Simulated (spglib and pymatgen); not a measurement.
# Ca2MgAs2H4O10 in P2₁/c

Space group P2₁/c (No. 14); a = 5.7988 Å, b = 12.9088 Å, c = 5.6318 Å, α = 90.00°, β = 107.69°, γ = 90.00°

| atom | site | symmetry | x | y | z |
|---|---|---|---|---|---|
| Ca | 4e | 1 | 0.5647 | 0.1210 | 0.2344 |
| Mg | 2a | -1 | 0.0000 | 0.0000 | 0.0000 |
| H | 4e | 1 | 0.9003 | 0.2075 | 0.0003 |
| H | 4e | 1 | 0.7001 | 0.3505 | 0.2976 |
| As | 4e | 1 | 0.2184 | 0.3790 | 0.0692 |
| O | 4e | 1 | 0.2372 | 0.0358 | 0.3435 |
| O | 4e | 1 | 0.0554 | 0.6766 | 0.0038 |
| O | 4e | 1 | 0.2785 | 0.4461 | 0.3433 |
| O | 4e | 1 | 0.1833 | 0.8624 | 0.0355 |
| O | 4e | 1 | 0.4477 | 0.2948 | 0.0789 |

Problem. Decompose the zone-centre vibrations into irreducible representations and say which are IR or Raman active.

Solution. Point group 2/m, 38 atoms in the primitive cell, 114 modes. Γ = 27Ag + 27Bg + 30Au + 30Bu. Acoustic: Au + 2Bu. IR active: 29Au + 28Bu. Raman active: 27Ag + 27Bg. Silent: none. (Labels as in phonopy's character tables, standard setting.)

Coordinates from mp-1214276 of the Materials Project (computed, not measured). By spglib and pymatgen, symprec 0.01 Å.
